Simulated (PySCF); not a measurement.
Gas-phase reaction: Si2O2 + 4 SiH3 + 2 O2 = 6 H2SiO

Method: PySCF energies plus ideal-gas RRHO corrections (1 bar). † marks an energy on the PBE0/def2-TZVP geometry and frequencies; other levels use their own. MP2 freezes the core. 6-31G* has spherical d functions here. Open shells (unrestricted): SiH3 (multiplicity 2), O2 (multiplicity 3); the rest are closed-shell singlets. B3LYP is the form with VWN-RPA correlation. Si2O2, H2SiO: computed as isolated molecules; such fragments, hydroxides, amides, oligomers or adducts are transient or little studied in the gas. MP2 isn't extrapolated to the basis-set limit.

```
level               ΔH°(298 K), kJ
------------------  --------------
B3LYP/6-31G*                  -765
B3LYP/def2-TZVP†              -886
BLYP/def2-TZVP†               -925
HF/def2-TZVP†                    ?
MP2/def2-TZVPP†              -1034
LDA/def2-TZVP†                   ?
ωB97X-V/def2-TZVP†               ?
```

**Question.** Some entries are withheld; supply them.

**Answer.** 
- HF/def2-TZVP†, ΔH°(298 K), kJ: -534
- LDA/def2-TZVP†, ΔH°(298 K), kJ: -933
- ωB97X-V/def2-TZVP†, ΔH°(298 K), kJ: -859
